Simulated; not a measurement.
**SnGe2 (model cell, started as cuprite): following an unstable mode**

Wanted: the energy along a soft mode of SnGe2 (model cell, started as cuprite) and the structure at the end.

Calculated with an electronic-structure code; DFT PBEsol, scalar-relativistic, plane waves, PAW.

The structure was built from a prototype and need not be the compound's stable phase.

**1. Set-up**

It takes space group Pn-3m (No. 224, cubic). Conventional cell: a = 5.946 Å, b = 5.946 Å, c = 5.946 Å, α = 90.00°, β = 90.00°, γ = 90.00°. Nearest to Sn lie 4 Ge at 2.57 Å. Ge has 2 Sn at 2.57 Å nearest. Farther neighbours are not listed.

**2. Phonons on a q mesh**

The cell comes from relaxations at this level that are not shown. Stability and thermal properties need the whole zone. Linear response on a 2×2×2 q mesh gives force constants as far as a supercell of that size would.

The input, input.yaml:

```yaml
crystal:
  lattice:
    - [5.9457589544, 0.0, 0.0]
    - [0.0, 5.9457589544, 0.0]
    - [0.0, 0.0, 5.9457589544]
  atoms:
    - { symbol: Sn, position: [0.0, 0.0, 0.0] }
    - { symbol: Sn, position: [0.5, 0.5, 0.5] }
    - { symbol: Ge, position: [0.25, 0.25, 0.25] }
    - { symbol: Ge, position: [0.75, 0.75, 0.25] }
    - { symbol: Ge, position: [0.75, 0.25, 0.75] }
    - { symbol: Ge, position: [0.25, 0.75, 0.75] }
kpoints:
  mp_grid: { grid: [6, 6, 6] }
hamiltonian:
  xc: pbesol
scf:
  occupations: { method: methfessel_paxton, width: 0.2 }
output:
  eigenvalues: true
phonons:
  method: dfpt
  qmesh: [2, 2, 2]
  temperatures: { t_max: 1000, t_step: 50 }
  qpath:
    path:
      - [[0.0, 0.0, 0.0], [0.0, 0.5, 0.0], [0.5, 0.5, 0.0], [0.0, 0.0, 0.0], [0.5, 0.5, 0.5], [0.0, 0.5, 0.0]]
      - [[0.5, 0.5, 0.5], [0.5, 0.5, 0.0]]
    npoints: 10
```

Run with:

```console
> dft run input.yaml --threads 8 --pin off --max-ram 14336MiB --backend cpu --events-out ev --progress --plain --runs-dir out
```

Numbers of over 12 decimals in the logs are rounded to 6 here.

What it wrote:

```text
Warning: phonons: the dynamical matrix that this run interpolates holds no multipole term above the dipole-dipole one, and a site of this crystal is no centre of inversion, so its interpolated transverse optical and acoustic branches and sound speeds can stay off near Gamma, and the density of states and the thermodynamics with them. What a run solves at a wave vector of phonons.qpoints, Gamma apart, where the deck admits one, is free of this, and under fd what a larger phonons.supercell samples
Engine: dft, aarch64-unknown-linux-gnu
Pseudopotentials: kind: paw
Pseudopotential: Sn, paw, valence charge 14, recommended cutoff 420 eV (normal), Sn.paw
Pseudopotential: Ge, paw, valence charge 14, recommended cutoff 420 eV (normal), Ge.paw
Functional definition: PBEsol
  exchange = pbesol_x
  correlation = pbesol_c
Crystal: 6 atoms, lattice volume = 210.195 Å³
Basis set: ecut = 420 eV, 4067 PW (Γ), exchange–correlation on 80×80×80 points (8 copies of the dense FFT grid, shifted against one another)
Bands: 51, of which v1, the nominal top of the filled ones, is band 42 counted from 1 (41 counted from 0)
Symmetry: 48 space group operations
k-points: 20 of 216
Non-local potential: Sn, projectors of the file, l = 0: 2, l = 1: 2, l = 2: 2, l = 3: 2
Non-local potential: Ge, projectors of the file, l = 0: 2, l = 1: 2, l = 2: 3, l = 3: 1
PAW form: soft (Blöchl's): semilocal exchange-correlation on the pseudo side does not see the compensation charge
PAW frozen core: Sn, regenerated for the run's functional, and the local potential with it (the file was generated under x = pbe(κ = 0.804, μ = 0.219515), c = pbe(β = 0.066725))
PAW frozen core: Ge, regenerated for the run's functional, and the local potential with it (the file was generated under x = pbe(κ = 0.804, μ = 0.219515), c = pbe(β = 0.066725))
PAW one-centre angular grid: Sn, 590 points (default); XC on 64 Gauss nodes
PAW one-centre angular grid: Ge, 590 points (default); XC on 64 Gauss nodes
Initial density: superposition of atomic densities (neutral atoms: chi_scale 0, normalization atom), corrected by the library's trained network
Initial wavefunctions: pseudopotential atomic-orbital guess
Functional: x = pbesol(κ = 0.804, μ = 0.123457), c = pbesol(β = 0.046)
SCF iter   1: F=—  HF=-28906.553063 eV  |F-HF|=—  |Δ(HF+E_count)|=         —  Δρ=2.15e-3  dr2=1.19e-2  ethr=1.77e-3  ⟨swp⟩=7.0  Hψ=3887  notcnv=0
preconditioner: auto → LDOS  [metal: Δε(μ)=0.079 eV  Ē_g=6.870 eV  σ=0.200 eV  W_gap=0.32  n_scr=32 (ndim 8)  ℏωp=12.5 eV  f_vac=0.019  D(μ)=4.51/eV (n_scr^D=26)  β→1.0]
SCF iter   2: F=—  HF=-28906.547034 eV  |F-HF|=—  |Δ(HF+E_count)|=   6.03e-3  S|Δr|=    0.00e0  Δρ=3.72e-4  dr2=3.07e-4  ethr=1.42e-5  ⟨swp⟩=2.8  Hψ=2065  notcnv=0
SCF iter   3: F=—  HF=-28906.547119 eV  |F-HF|=—  |Δ(HF+E_count)|=   8.49e-5  S|Δr|=    0.00e0  Δρ=2.47e-4  dr2=1.19e-4  ethr=3.65e-7  ⟨swp⟩=2.0  Hψ=1837  notcnv=0
SCF iter   4: F=—  HF=-28906.547022 eV  |F-HF|=—  |Δ(HF+E_count)|=   9.64e-5  S|Δr|=    0.00e0  Δρ=8.14e-5  dr2=1.00e-5  ethr=1.42e-7  ⟨swp⟩=2.0  Hψ=1837  notcnv=0
SCF iter   5: F=—  HF=-28906.547016 eV  |F-HF|=—  |Δ(HF+E_count)|=   6.71e-6  S|Δr|=    0.00e0  Δρ=1.74e-5  dr2=9.41e-7  ethr=1.19e-8  ⟨swp⟩=2.0  Hψ=1836  notcnv=0
SCF iter   6: F=—  HF=-28906.547015 eV  |F-HF|=—  |Δ(HF+E_count)|=   1.06e-7  S|Δr|=    0.00e0  Δρ=6.65e-6  dr2=9.42e-8  ethr=1.12e-9  ⟨swp⟩=2.0  Hψ=1434  notcnv=0
SCF iter   7: F=—  HF=-28906.547016 eV  |F-HF|=—  |Δ(HF+E_count)|=   1.90e-8  S|Δr|=    0.00e0  Δρ=1.59e-6  dr2=4.76e-9  ethr=1.12e-10  ⟨swp⟩=2.0  Hψ=1445  notcnv=0
SCF iter   8: F=—  HF=-28906.547016 eV  |F-HF|=—  |Δ(HF+E_count)|=  8.80e-10  S|Δr|=    0.00e0  Δρ=2.34e-7  dr2=8.66e-11  ethr=5.67e-12  ⟨swp⟩=2.0  Hψ=1852  notcnv=0
SCF iter   9: F=-28906.547016 eV  HF=-28906.547016 eV  |F-HF|=3.64e-12  |Δ(HF+E_count)|=  2.91e-11  S|Δr|=    0.00e0  Δρ=2.39e-8  dr2=1.56e-12  ethr=1.00e-12  ⟨swp⟩=11.8  Hψ=5093  notcnv=0
SCF 1 converged in 9 iterations: F = -28906.547016 eV  dr2 = 1.56e-12
  greatest PAW one-centre occupation: 0.998 electrons in one spin orbital (limit 2), on the Ge atom at site 5 (counted from 0), in its partial waves of l = 2
Initial density: read from a saved state, or passed on in memory by an earlier SCF of this step, an earlier step, the calling program or the single point that the run made first
iter 1 solved again at ethr=6.13e-7 eV; its pass at ethr=3.10e-3 eV (dr2=5.15e-4 eV) is discarded
SCF iter   1: F=—  HF=-28906.547016 eV  |F-HF|=—  |Δ(HF+E_count)|=         —  Δρ=2.23e-6  dr2=1.24e-8  ethr=6.13e-7  ⟨swp⟩=3.0  Hψ=6122  notcnv=0
eigensolver tolerance schedule: the retry pair's looser diagonalisation over-reported the residual by 41690.60 of it (diagonalisation noise at an unbounded share of the residual, at the tolerance the schedule requests for it); recorded, not acted on — ethr = c·dr2/N_el stays at c = 1.0e-1
preconditioner: auto → LDOS  [metal: Δε(μ)=0.071 eV  Ē_g=6.863 eV  σ=0.200 eV  W_gap=0.29  n_scr=32 (ndim 8)  ℏωp=12.5 eV  f_vac=0.015  D(μ)=4.46/eV (n_scr^D=26)  β→1.0]
SCF iter   2: F=—  HF=-28906.547016 eV  |F-HF|=—  |Δ(HF+E_count)|=   4.94e-7  S|Δr|=    0.00e0  Δρ=2.93e-6  dr2=1.41e-8  ethr=1.47e-11  ⟨swp⟩=4.0  Hψ=2890  notcnv=0
SCF iter   3: F=—  HF=-28906.547016 eV  |F-HF|=—  |Δ(HF+E_count)|=   9.64e-9  S|Δr|=    0.00e0  Δρ=1.16e-6  dr2=3.29e-9  ethr=1.47e-11  ⟨swp⟩=2.0  Hψ=1859  notcnv=0
SCF iter   4: F=—  HF=-28906.547016 eV  |F-HF|=—  |Δ(HF+E_count)|=  4.55e-10  S|Δr|=    0.00e0  Δρ=8.60e-7  dr2=1.86e-9  ethr=3.91e-12  ⟨swp⟩=1.0  Hψ=1020  notcnv=0
SCF iter   5: F=—  HF=-28906.547016 eV  |F-HF|=—  |Δ(HF+E_count)|=  3.97e-10  S|Δr|=    0.00e0  Δρ=6.45e-7  dr2=1.02e-9  ethr=2.22e-12  ⟨swp⟩=1.0  Hψ=1020  notcnv=0
SCF iter   6: F=—  HF=-28906.547016 eV  |F-HF|=—  |Δ(HF+E_count)|=  1.89e-10  S|Δr|=    0.00e0  Δρ=5.05e-7  dr2=6.32e-10  ethr=1.22e-12  ⟨swp⟩=1.0  Hψ=1020  notcnv=0
SCF iter   7: F=—  HF=-28906.547016 eV  |F-HF|=—  |Δ(HF+E_count)|=  2.29e-10  S|Δr|=    0.00e0  Δρ=2.22e-7  dr2=1.23e-10  ethr=1.00e-12  ⟨swp⟩=2.0  Hψ=1108  notcnv=0
SCF iter   8: F=—  HF=-28906.547016 eV  |F-HF|=—  |Δ(HF+E_count)|=  4.73e-11  S|Δr|=    0.00e0  Δρ=8.98e-8  dr2=2.12e-11  ethr=1.00e-12  ⟨swp⟩=1.0  Hψ=1020  notcnv=0
SCF iter   9: F=-28906.547016 eV  HF=-28906.547016 eV  |F-HF|=1.09e-11  |Δ(HF+E_count)|=  3.64e-12  S|Δr|=    0.00e0  Δρ=5.46e-8  dr2=6.47e-12  ethr=1.00e-12  ⟨swp⟩=3.3  Hψ=2079  notcnv=0
SCF 2 converged in 9 iterations: F = -28906.547016 eV  dr2 = 6.47e-12
  greatest PAW one-centre occupation: 0.998 electrons in one spin orbital (limit 2), on the Ge atom at site 3 (counted from 0), in its partial waves of l = 2
phonons: the bands overlap, so this run is a metal and interpolates without the dipole-dipole term. If the crystal is really an insulator or semiconductor, its LO-TO splitting is missing
NSCF: frozen V_eff on 20 k-points
NSCF: frozen V_eff on 68 k-points
DFPT response loops at q = (0, 0, 0) (fractional): preconditioner auto → Kerker (q_TF=auto, 2.342 Å⁻¹) (partly filled bands, converged f_vac=0.015); β = 1.00, the filter's whole step (`scf.mixing.beta` (0.50) is not read by the response loops under this deck's `scf.mixing.preconditioner`; to damp them name `kerker` or `kerker_dos`, under which they read `scf.mixing.beta`, and type it under 1.00, their step now; both keys bind the ground state too); Broyden in place of MSR1
NSCF: frozen V_eff on 224 k-points
DFPT response loops at q = (0, 0, -0.5) (fractional): mixed as the last ones told, above
NSCF: frozen V_eff on 224 k-points
DFPT response loops at q = (0, -0.5, -0.5) (fractional): mixed as the last ones told, above
NSCF: frozen V_eff on 136 k-points
DFPT response loops at q = (-0.5, -0.5, -0.5) (fractional): mixed as the last ones told, above
SCF converged after 9 iterations
Stability not checked: this state was not tested for a lower state beside it, because cold or Methfessel-Paxton smearing, or corrected tetrahedra, fill the levels in a way that the test cannot read (fill_not_monotonic; see scf.lower_state_search)
Free energy (F): -28906.547016 eV
Harris-Foulkes:  -28906.547016 eV  (|F-HF|=3.64e-12)
Internal energy: -28906.544917 eV  (E = F + TS)
E sigma→0 (E₀):  -28906.546491 eV
Entropy (-TS):   -0.002099 eV (-0.350 meV/atom)
Fermi energy:    4.936868 eV
--- Per-component energies (eV) ---
  E_band       = -1124.169105
  E_kinetic    = 809.134403
  E_local      = -13641.316772  (includes V_loc(G=0)·N_el)
  E_nonlocal   = 1605.770787
  E_hartree    = 6240.520839
  E_xc         = -1050.711408
  E_vxc        = -442.065900  (∫ρ·V_xc dr)
  E_paw        = -16032.709631  (= ΣΔE_a)
  E_vpaw       = -1936.734973  (= ΣTr[D̂ρ^β])
  E_aug_tail   = 0.001678  (compensation charges beyond the density's cutoff)
  E_ewald      = -6841.476236
  E_core_change = 4.241424  (= ΣΔE_core)
  E_smearing   = -0.002099  (= −TS)
  E_closure    = -0.000000  (closes the sum)
  Σ components = -28906.547016   (vs F -28906.547016, Δ=0.00e0)
--- Band table (eV; the first three rows and the last of 20) ---
  k-point 0: bands = [... 38 lower, 2.4383, 3.2932, 3.2932, 5.6363, 5.6363, 5.6363, 6.4839, 6.4839, ... 5 higher]
  k-point 1: bands = [... 38 lower, 3.3925, 3.4329, 3.5007, 5.3488, 5.3572, 5.3572, 6.3427, 6.3427, ... 5 higher]
  k-point 2: bands = [... 38 lower, 3.6855, 3.8140, 4.4033, 4.7513, 5.1921, 5.1921, 5.8842, 5.9150, ... 5 higher]
  k-point 19: bands = [... 38 lower, 2.9882, 4.7665, 4.7665, 4.7665, 6.4317, 6.4317, 6.6838, 6.6838, ... 5 higher]
--- Phonons (Γ-DFPT): 2 representative perturbations + reference (Σ response iterations 6) ---
  ASR residual: 6.436e-5 → 0.000e0 eV/Å²; symmetrization residual: 4.475e-6 eV/Å²
  ASR residual per site (eV/Å²): 9.30e-6 9.30e-6 6.44e-5 6.44e-5 6.44e-5 6.44e-5
  Γ frequencies (cm⁻¹): -111.75 -111.75 -111.75 -111.55 -111.55 -89.10 -89.10 -89.10 0.00 0.00 0.00 120.99 120.99 120.99 216.96 258.05 258.05 258.05
--- Phonons (arbitrary-q DFPT): 4 irreducible q on the 2×2×2 mesh ---
  q = [0.0000, 0.0000, 0.0000] (star 1, of the zone-centre solve; hermiticity 1.40e-6, symmetrization 8.39e-12): -111.75 -111.75 -111.75 -111.55 -111.55 -89.10 -89.10 -89.10 -0.00 0.00 0.00 120.99 120.99 120.99 216.96 258.05 258.05 258.05
  q = [0.0000, 0.0000, -0.5000] (star 3, 4 solved perturbations in 284 linear systems a pass and spin channel, the states on 112 of 216 k-point pairs; hermiticity 2.28e-6, symmetrization 1.17e-8): -119.39 -119.39 -104.33 -104.33 -96.27 -96.27 -85.41 -85.41 -36.52 -36.52 75.02 75.02 114.70 114.70 241.22 241.22 259.03 259.03
  q = [0.0000, -0.5000, -0.5000] (star 3, 4 solved perturbations in 284 linear systems a pass and spin channel, the states on 112 of 216 k-point pairs; hermiticity 5.02e-6, symmetrization 1.17e-8): -114.80 -114.80 -105.24 -105.24 -92.01 -92.01 -83.60 -83.60 -35.48 -35.48 73.03 73.03 119.47 119.47 236.46 236.46 255.84 255.84
  q = [-0.5000, -0.5000, -0.5000] (star 1, 2 solved perturbations in 108 linear systems a pass and spin channel, the states on 68 of 216 k-point pairs; hermiticity 1.58e-6, symmetrization 1.02e-9): -124.82 -124.82 -124.82 -84.41 -84.41 -84.41 -74.34 -74.34 -35.85 -35.85 -35.85 124.24 124.24 124.24 210.55 259.04 259.04 259.04
  sum rule: each row above includes the acoustic sum rule's correction from the zone centre's row sums; it moved no ω² by more than (0.69 cm⁻¹)²
  mesh force constants: q→R imaginary residual 2.82e-17; ASR residual 6.436e-5 → 0.000e0 eV/Å²; symmetrization residual 7.994e-15 eV/Å²
  interpolated dispersion: 62 rows × 18 modes
  density of states and harmonic sums: on the 12×12×12 q-mesh, interpolated from the force constants of a 2×2×2 supercell (no non-analytic term)
  largest difference from the sums on the solved wave vectors: F 6.77e-2 eV, S 8.51e-5 and C_V 1.91e-5 eV/K
  zero-point energy: 0.084953 eV/cell   skipped modes (ω ≤ 0): 848, of them read as no rigid motion or as one in doubt: 845 (1.005e1 modes/cell left out, lowest -124.82 cm⁻¹)   left out of the sums: 5.58e-1 of the cell's modes: C_V's classical limit lies that fraction below 3 k_B per atom; for a crystal, a wire or a layer, F and S can be off by more, and a phonons.interpolated_qmesh denser along its periods is the remedy for the sampling
```

It took 4.9 min on 8 threads of Arm Neoverse N1, shared host; peak memory 3.3 GiB; 36 min of CPU time.

Numbers from this step:

```
volume per atom                                         : 35.03 Å³
gap on the k-mesh                                       : 0 eV
sum-rule residual before enforcement                    : 6.44e-5 eV/Å²
lowest frequency on the path                            : -124.8 cm⁻¹
point group                                             : m-3m
highest frequency on the path or at a solved wavevector : 259.0 cm⁻¹
highest optical mode at the zone centre (no LO-TO term) : 258.1 cm⁻¹
lowest optical zone-centre mode                         : -111.8 cm⁻¹
lowest mode on the q mesh (acoustic modes at Γ apart)   : -124.8 cm⁻¹
```

Frequencies (cm⁻¹) solved at each irreducible wavevector; negative means imaginary. Frequencies by wavevector, by row:

| q in reciprocal lattice units | star | mode 1 | mode 2 | mode 3 | mode 4 | mode 16 | mode 17 | mode 18 |
| --- | --- | --- | --- | --- | --- | --- | --- | --- |
| 0 0 0 | 1 | -111.8 | -111.8 | -111.8 | -111.5 | 258.1 | 258.1 | 258.1 |
| 0 0 -0.5 | 3 | -119.4 | -119.4 | -104.3 | -104.3 | 241.2 | 259 | 259 |
| 0 -0.5 -0.5 | 3 | -114.8 | -114.8 | -105.2 | -105.2 | 236.5 | 255.8 | 255.8 |
| -0.5 -0.5 -0.5 | 1 | -124.8 | -124.8 | -124.8 | -84.4 | 259 | 259 | 259 |

Interpolated from a 2×2×2 q mesh. Phonon branches along the path, in cm⁻¹:

```csv
point,branch 1,branch 2,branch 3,branch 4,branch 15,branch 16,branch 17,branch 18
Γ,-112,-112,-112,-112,217,258,258,258
halfway,-116,-116,-111,-105,226,254,258,258
X,-119,-119,-104,-104,241,241,259,259
halfway,-115,-115,-109,-109,239,239,258,258
M,-115,-115,-105,-105,236,236,256,256
halfway,-114,-114,-110,-110,229,250,257,258
Γ,-112,-112,-112,-112,217,258,258,258
halfway,-118,-118,-101,-101,227,249,258,258
R,-125,-125,-125,-84,210,259,259,259
halfway,-120,-118,-108,-103,226,248,257,258
X,-119,-119,-104,-104,241,241,259,259
jump to R,-125,-125,-125,-84,210,259,259,259
halfway,-122,-122,-114,-93,219,252,257,257
M,-115,-115,-105,-105,236,236,256,256
```

Symmetry leaves 4 wavevectors to solve. The lowest mode among them, the acoustic zeros apart, lies at q = (-0.5, -0.5, -0.5) and is imaginary, 124.8i cm⁻¹, so the energy falls along it.

**3. The mode frozen in, largest atomic shift 0 Å**

The mode followed lies at q = (-0.5, -0.5, -0.5) with frequency 124.8i cm⁻¹ and is 3-fold degenerate, the softest among the wavevectors solved. At small amplitude the distorted cell has space group no. 166 by a symmetry search on the positions. The undistorted cell that holds it gives the zero of energy on the same k mesh.

System of this step: SnGe2 (model cell, started as cuprite). Symmetry: Pn-3m, No. 224, cubic system. The conventional cell has a = 5.946 Å, b = 5.946 Å, c = 5.946 Å, α = 90.00°, β = 90.00°, γ = 90.00°. Sn has 4 Ge at 2.57 Å nearest. Nearest to Ge lie 2 Sn at 2.57 Å. Farther neighbours are not listed.

The input, input.yaml:

```yaml
crystal:
  lattice:
    - [5.9457589544, 5.9457589544, 0.0]
    - [5.9457589544, 0.0, 5.9457589544]
    - [5.9457589544, 0.0, -5.9457589544]
  atoms:
    - { symbol: Sn, position: [0.0, 0.5, 0.5] }
    - { symbol: Sn, position: [0.0, 0.0, 1.0] }
    - { symbol: Sn, position: [0.5, 0.25, 0.75] }
    - { symbol: Sn, position: [0.5, 0.75, 0.25] }
    - { symbol: Ge, position: [0.25, 0.125, 0.875] }
    - { symbol: Ge, position: [0.25, 0.625, 0.375] }
    - { symbol: Ge, position: [0.75, 0.125, 0.875] }
    - { symbol: Ge, position: [0.75, 0.625, 0.375] }
    - { symbol: Ge, position: [0.25, 0.625, 0.875] }
    - { symbol: Ge, position: [0.25, 0.125, 0.375] }
    - { symbol: Ge, position: [0.75, 0.125, 0.375] }
    - { symbol: Ge, position: [0.75, 0.625, 0.875] }
kpoints:
  mp_grid: { grid: [6, 6, 6] }
hamiltonian:
  xc: pbesol
scf:
  occupations: { method: methfessel_paxton, width: 0.2 }
output:
  forces: true
  stress: true
  eigenvalues: true
```

What it wrote:

```text
[...]
Crystal: 12 atoms, lattice volume = 420.390 Å³
Basis set: ecut = 420 eV, 8099 PW (Γ), exchange–correlation on 120×120×120 points (8 copies of the dense FFT grid, shifted against one another)
Bands: 101, of which v1, the nominal top of the filled ones, is band 84 counted from 1 (83 counted from 0)
Symmetry: 96 space group operations
[...]
k-points: 16 of 216
[...]
k-point 0: bands = [... 80 lower, 4.7691, 4.7691, 4.7691, 5.6347, 5.6347, 5.6347, 6.4316, 6.4316, ... 13 higher]
  k-point 1: bands = [... 80 lower, 4.6691, 4.6691, 4.9773, 5.3102, 5.3102, 5.6901, 5.9627, 6.2043, ... 13 higher]
  k-point 2: bands = [... 80 lower, 4.3822, 4.3822, 4.9120, 5.0346, 5.0346, 5.0576, 5.6537, 5.6537, ... 13 higher]
  k-point 15: bands = [... 80 lower, 4.0177, 4.0177, 4.3454, 4.3454, 4.9277, 4.9277, 5.3058, 5.3058, ... 13 higher]
[key lines of the parts left out:]
SCF converged after 7 iterations
Free energy (F): -57813.084084 eV
Fermi energy:    4.982114 eV
P = ⅓ Tr σ = 0.1212 GPa (1.212 kbar)
```

The job ended after 8.9 s (8 threads; peak memory 2.1 GiB).

This step gave:

```
pressure                         : 0.1212 GPa
energy from the undistorted cell : 0 meV/atom
```

The run ends at a pressure of 0.12 GPa.

**4. The mode frozen in, largest atomic shift 0.6 Å**

The atoms are moved along the unstable eigenvector, the largest shift by 0.6 Å, with the cell fixed.

The input, input.yaml:

```yaml
crystal:
  lattice:
    - [5.9457589544, 5.9457589544, 0.0]
    - [5.9457589544, 0.0, 5.9457589544]
    - [5.9457589544, 0.0, -5.9457589544]
  atoms:
    - { symbol: Sn, position: [0.0175248914, 0.4912375543, 0.5087624457] }
    - { symbol: Sn, position: [-0.0175248914, 0.0087624457, 0.9912375543] }
    - { symbol: Sn, position: [0.4824751086, 0.2587624457, 0.7412375543] }
    - { symbol: Sn, position: [0.5175248914, 0.7412375543, 0.2587624457] }
    - { symbol: Ge, position: [0.2869840153, 0.0818501149, 0.9181498851] }
    - { symbol: Ge, position: [0.2130159847, 0.6681498851, 0.3318501149] }
    - { symbol: Ge, position: [0.7376682603, 0.1311658699, 0.8688341301] }
    - { symbol: Ge, position: [0.7623317397, 0.6188341301, 0.3811658699] }
    - { symbol: Ge, position: [0.2869840153, 0.6311658699, 0.9181498851] }
    - { symbol: Ge, position: [0.2130159847, 0.1188341301, 0.3318501149] }
    - { symbol: Ge, position: [0.8362997703, 0.0818501149, 0.3688341301] }
    - { symbol: Ge, position: [0.6637002297, 0.6681498851, 0.8811658699] }
kpoints:
  mp_grid: { grid: [6, 6, 6] }
hamiltonian:
  xc: pbesol
scf:
  occupations: { method: methfessel_paxton, width: 0.2 }
output:
  forces: true
  stress: true
  eigenvalues: true
```

What it wrote:

```text
[...]
Crystal: 12 atoms, lattice volume = 420.390 Å³
Basis set: ecut = 420 eV, 8099 PW (Γ), exchange–correlation on 120×120×120 points (8 copies of the dense FFT grid, shifted against one another)
Bands: 101, of which v1, the nominal top of the filled ones, is band 84 counted from 1 (83 counted from 0)
Symmetry: 12 space group operations
[...]
k-points: 32 of 216
[...]
k-point 0: bands = [... 80 lower, 4.9734, 4.9734, 5.0470, 5.2981, 5.5649, 5.5649, 5.5869, 6.1901, ... 13 higher]
  k-point 1: bands = [... 80 lower, 4.7529, 4.9135, 5.0562, 5.1502, 5.2754, 5.5467, 5.7350, 5.9226, ... 13 higher]
  k-point 2: bands = [... 80 lower, 4.3485, 4.7029, 4.7479, 4.9886, 5.0440, 5.5895, 5.5908, 5.7495, ... 13 higher]
  k-point 31: bands = [... 80 lower, 4.2317, 4.2317, 4.4256, 4.4256, 4.9257, 5.1621, 5.1621, 5.3773, ... 13 higher]
[key lines of the parts left out:]
SCF converged after 8 iterations
Free energy (F): -57816.922293 eV
Fermi energy:    4.947866 eV
P = ⅓ Tr σ = -2.9395 GPa (-29.395 kbar)
```

Wall time 20 s (8 threads); peak memory 2.5 GiB.

This step gave:

| Item | Value |
| --- | --- |
| pressure | -2.940 GPa |
| energy from the undistorted cell | -319.9 meV/atom |

The energy, extrapolated to zero smearing, is -319.86 meV/atom against the undistorted cell.

The run ends at a pressure of -2.94 GPa, with forces up to 1.5 eV/Å.

(Part 1 of 3 ends here.)

[Logs are printed without paths, hosts, clocks, repeated set-up lines and the standing remarks that a program may print on its own settings, such as how far it seeks lower states.]

[Hosts, paths, dates, database ids (printed as entryN), source tags and the programs' standing remarks are cut or masked in the printed files.]
